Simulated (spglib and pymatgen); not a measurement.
**Ca₂NiOsO₆ structure problem**

```yaml
crystal:
  lattice:
    - [5.40785, 0.00000, 0.00000]
    - [0.00000, 5.61524, 0.00000]
    - [-5.36821, 0.00000, 7.70864]
  atoms:
    - { symbol: Ca, position: [0.26606, 0.94114, 0.25136] }
    - { symbol: Ca, position: [0.73394, 0.05886, 0.74864] }
    - { symbol: Ca, position: [0.73394, 0.44114, 0.24864] }
    - { symbol: Ca, position: [0.26606, 0.55886, 0.75136] }
    - { symbol: Ni, position: [0.50000, 0.00000, 0.00000] }
    - { symbol: Ni, position: [0.50000, 0.50000, 0.50000] }
    - { symbol: Os, position: [0.00000, 0.00000, 0.50000] }
    - { symbol: Os, position: [0.00000, 0.50000, 0.00000] }
    - { symbol: O, position: [0.76241, 0.71131, 0.44872] }
    - { symbol: O, position: [0.23759, 0.28869, 0.55128] }
    - { symbol: O, position: [0.23759, 0.21131, 0.05128] }
    - { symbol: O, position: [0.76241, 0.78869, 0.94872] }
    - { symbol: O, position: [0.33986, 0.80766, 0.54823] }
    - { symbol: O, position: [0.66014, 0.19234, 0.45177] }
    - { symbol: O, position: [0.66014, 0.30766, 0.95177] }
    - { symbol: O, position: [0.33986, 0.69234, 0.04823] }
    - { symbol: O, position: [0.14574, 0.53048, 0.24140] }
    - { symbol: O, position: [0.85426, 0.46952, 0.75860] }
    - { symbol: O, position: [0.85426, 0.03048, 0.25860] }
    - { symbol: O, position: [0.14574, 0.96952, 0.74140] }
```

Give the reciprocal lattice vectors (with 2π) and the volume of the Brillouin zone.

rows in 1/Å:
```
1.1619  0.0000  0.8091
0.0000  1.1190  0.0000
0.0000  0.0000  0.8151
```

Zone volume 1.060 Å⁻³.

Reduce the Γ-centred 8×6×6 Monkhorst–Pack mesh by symmetry and time reversal: how many points are left?

104 of 288.

Structure: Materials Project mp-22020, relaxed with DFT. By spglib and pymatgen, symprec 0.01 Å.
